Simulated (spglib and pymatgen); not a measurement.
```cif
data_Ba4Cu36Si16
_chemical_formula_sum 'Ba4 Si16 Cu36'
_space_group_name_H-M_alt 'I4/mcm'
_space_group_IT_number 140
_space_group_name_Hall '-I 4 2c'
_cell_length_a 8.22286
_cell_length_b 8.22286
_cell_length_c 11.72733
_cell_angle_alpha 90.000
_cell_angle_beta 90.000
_cell_angle_gamma 90.000
loop_
_atom_site_label
_atom_site_type_symbol
_atom_site_symmetry_multiplicity
_atom_site_Wyckoff_symbol
_atom_site_fract_x
_atom_site_fract_y
_atom_site_fract_z
_atom_site_occupancy
Ba1 Ba 4 a 0.00000 0.00000 0.25000 1
Si1 Si 16 l 0.17536 0.32464 0.11518 1
Cu1 Cu 16 k 0.20485 0.06421 0.00000 1
Cu2 Cu 16 l 0.37748 0.12252 0.18199 1
Cu3 Cu 4 d 0.00000 0.50000 0.00000 1
```

### Question
Decompose the zone-centre vibrations into irreducible representations and say which are IR or Raman active.

### Answer
Point group 4/mmm, 28 atoms in the primitive cell, 84 modes. Γ = 6A1g + 5A2g + 4B1g + 6B2g + 9Eg + 3A1u + 7A2u + 6B1u + 3B2u + 13Eu. Acoustic: A2u + Eu. IR active: 6A2u + 12Eu. Raman active: 6A1g + 4B1g + 6B2g + 9Eg. Silent: 5A2g + 3A1u + 6B1u + 3B2u. (Labels as in phonopy's character tables, standard setting.)

The structure is the DFT-relaxed one (GGA, GGA+U or r2SCAN) of Materials Project entry mp-11143. Worked out with spglib and pymatgen to 0.01 Å.
